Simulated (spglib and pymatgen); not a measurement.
Space group Pmma (No. 51); a = 5.010 Å, b = 4.016 Å, c = 7.135 Å, α = 90.00°, β = 90.00°, γ = 90.00°

```
atom  site  symmetry       x       y       z
----  ----  --------  ------  ------  ------
Dy      2f       mm2  0.2500  0.5000  0.7204
In      2e       mm2  0.2500  0.0000  0.3518
Co      2a     .2/m.  0.0000  0.0000  0.0000
Co      2f       mm2  0.2500  0.5000  0.0913
```

Question: List all atoms of the conventional cell.

Answer: 8 atoms, in fractional coordinates:

```json
[
 {"atom": "Dy", "x": "0.2500", "y": "0.5000", "z": "0.7204"},
 {"atom": "Dy", "x": "0.7500", "y": "0.5000", "z": "0.2796"},
 {"atom": "In", "x": "0.2500", "y": "0.0000", "z": "0.3518"},
 {"atom": "In", "x": "0.7500", "y": "0.0000", "z": "0.6482"},
 {"atom": "Co", "x": "0.0000", "y": "0.0000", "z": "0.0000"},
 {"atom": "Co", "x": "0.5000", "y": "0.0000", "z": "0.0000"},
 {"atom": "Co", "x": "0.2500", "y": "0.5000", "z": "0.0913"},
 {"atom": "Co", "x": "0.7500", "y": "0.5000", "z": "0.9087"}
]
```

Structure: Materials Project mp-1095190, relaxed with DFT. By spglib and pymatgen, symprec 0.01 Å.
